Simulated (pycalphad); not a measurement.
Computed with pycalphad from the COST 507 light-alloy database (1999), at 1 atm. The data set is of 1999 and partly superseded. Amounts are mole fractions of atoms. Kinetics are ignored, which matters at the lower temperatures.

Give the equilibrium state of Mg-1.66Al-2.6Li (at.%) at 152 °C.

hcp, fraction 0.972, with 0.29 Al, 1.3 Li at.%; ALLI, fraction 0.028, with 49.7 Al, 49.8 Li at.%.

Give the equilibrium state of Mg-1.66Al-2.6Li (at.%) at 627 °C.


```
T = 900.00 K, P = 101325 Pa, N = 1 mol of atoms
G = -41340 J/mol, H = 19986 J/mol, S = 68.14 J/(mol K)  (SER reference)
chemical potentials (J/mol): Mg -40134, Al -64492, Li -70981
phase             fraction      x(Mg)      x(Al)      x(Li)
HCP_A3              0.6097     0.9688     0.0086     0.0227
LIQUID              0.3903     0.9396     0.0291     0.0312
```

Database names, with the compositions (at.%) that they take in these runs: ALLI: Al 50 Li 49 Mg 0. HCP_A3 is hcp.
